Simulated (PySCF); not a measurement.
Gas-phase reaction: SiF₂ + 2 Si(OH)₄ + HOF ⇌ 3 SiF(OH)₃

Computed with PySCF and rigid-rotor harmonic-oscillator thermochemistry at 1 bar. † marks an energy on the PBE0/def2-TZVP geometry and frequencies; other levels use their own. All species are closed-shell singlets. SiF(OH)₃: computed as isolated molecules; such fragments, hydroxides, amides, oligomers or adducts are transient or little studied in the gas.

LDA/def2-TZVP† gives ΔH°(298 K) = -821 kJ.

### Question
What do M06-2X/def2-TZVP†, PBE0/def2-TZVP, r2SCAN/def2-TZVP† give?

### Answer
M06-2X/def2-TZVP†: -850 kJ; PBE0/def2-TZVP: -813 kJ; r2SCAN/def2-TZVP†: -836 kJ. For scale, ΔH°(298 K) is -821 kJ at this level, -810 kJ at ωB97M-V/def2-TZVP†, and runs from -884 to -737 kJ over the 20 levels computed.
